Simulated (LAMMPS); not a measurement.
Consider a symmetric tilt boundary about [001] in ZnS (zinc blende), boundary plane (310) in molecular dynamics.

Level of theory: classical MD, pair style sw, file CdTeZnSeHgS0.sw (LAMMPS).

Σ5, energy 0.96 J/m² at 0 K; heated in steps, 60 ps sampled at each, free outer surfaces; steps at which the grains lost their order are left out.

```
T (K)  disordered width (Å)  disordered share in the grains
-----  --------------------  ------------------------------
1000                    4.0                            0.00
1400                    4.3                            0.01
1600                    4.4                            0.04
1800             (withheld)                            0.06
1940             (withheld)                            0.10
```

Task: Complete the blanks.

Result: 
- 1940, disordered width (Å): 5.1
- 1800, disordered width (Å): 4.9
